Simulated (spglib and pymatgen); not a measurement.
**In$_{2}$Hg$_{5}$Te$_{8}$ in I-4m2**

Space group I-4m2 (No. 119); a = b = 9.1609 Å, c = 12.7771 Å, α = β = γ = 90.00°

```tsv
atom	site	symmetry	x	y	z
In	4e	2mm.	0.0000	0.0000	0.2462
Hg	2d	-4m2	0.5000	0.0000	0.2500
Hg	8g	..2	0.2270	0.2270	0.0000
Te	8i	.m.	0.0000	0.2706	0.1419
Te	8i	.m.	0.2485	0.0000	0.3804
```

Problem. Generate every atomic position in the conventional cell.

Solution. 30 atoms, in fractional coordinates:

```csv
atom,x,y,z
In,0.0000,0.0000,0.2462
In,0.0000,0.0000,0.7538
In,0.5000,0.5000,0.2538
In,0.5000,0.5000,0.7462
Hg,0.0000,0.5000,0.7500
Hg,0.5000,0.0000,0.2500
Hg,0.2270,0.2270,0.0000
Hg,0.2270,0.7730,0.0000
Hg,0.2730,0.2730,0.5000
Hg,0.2730,0.7270,0.5000
Hg,0.7270,0.2730,0.5000
Hg,0.7270,0.7270,0.5000
Hg,0.7730,0.2270,0.0000
Hg,0.7730,0.7730,0.0000
Te,0.0000,0.2706,0.1419
Te,0.0000,0.7294,0.1419
Te,0.2294,0.5000,0.3581
Te,0.2706,0.0000,0.8581
Te,0.5000,0.2294,0.6419
Te,0.5000,0.7706,0.6419
Te,0.7294,0.0000,0.8581
Te,0.7706,0.5000,0.3581
Te,0.0000,0.2485,0.6196
Te,0.0000,0.7515,0.6196
Te,0.2485,0.0000,0.3804
Te,0.2515,0.5000,0.8804
Te,0.5000,0.2515,0.1196
Te,0.5000,0.7485,0.1196
Te,0.7485,0.5000,0.8804
Te,0.7515,0.0000,0.3804
```

Coordinates from mp-1212052 of the Materials Project (computed, not measured). Analysis: spglib and pymatgen, 0.01 Å.
